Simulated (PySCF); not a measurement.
Gas-phase reaction: 4 SiHCl₂ + Si₂H₆ → 2 SiCl₄ + 2 Si₂H₅

Computed with PySCF and rigid-rotor harmonic-oscillator thermochemistry at 1 bar. † marks an energy on the PBE0/def2-TZVP geometry and frequencies; other levels use their own. MP2 freezes the core. 6-31G* has spherical d functions here. Open shells (unrestricted): SiHCl₂ (multiplicity 2), Si₂H₅ (multiplicity 2); the rest are closed-shell singlets. B3LYP is the form with VWN-RPA correlation. SiHCl₂, Si₂H₅: computed as isolated molecules; such fragments, hydroxides, amides, oligomers or adducts are transient or little studied in the gas. MP2 isn't extrapolated to the basis-set limit; its ΔH°(298 K) is -362.9 kJ in def2-SVP and -355.8 kJ in def2-TZVPP. The harmonic model lacks anharmonicity and excited electronic states, which grow with temperature; levels with a mode under 35 cm⁻¹ are left out. Internal rotation in Si₂H₆, Si₂H₅ is treated as a harmonic vibration of one conformer, which makes the entropy rough.

ΔH° and ΔS° at 298 K: B3LYP/6-31G* -281 kJ, -215 J/K; BLYP/def2-TZVP† -257 kJ, -213 J/K; M06-2X/def2-TZVP† -313 kJ, -213 J/K; MP2/def2-SVP† -363 kJ, -213 J/K; MP2/def2-TZVPP† -356 kJ, -213 J/K.

Problem. With the heat capacities included, give log10 K (1 bar) at 600, 1000, 1200, 1400, 2500 K from B3LYP/6-31G*, BLYP/def2-TZVP†, M06-2X/def2-TZVP†, MP2/def2-SVP†, MP2/def2-TZVPP†.

Solution. 
```
T (K)  B3LYP/6-31G*  BLYP/def2-TZVP†  M06-2X/def2-TZVP†  MP2/def2-SVP†  MP2/def2-TZVPP†
-----  ------------  ---------------  -----------------  -------------  ---------------
600            13.5             11.5               16.3           20.7             20.1
1000            4.0              2.8                5.8            8.4              8.0
1200            1.7              0.7                3.2            5.3              5.0
1400            0.0             -0.8                1.3            3.2              2.9
2500           -4.1             -4.5               -3.3           -2.3             -2.4
```
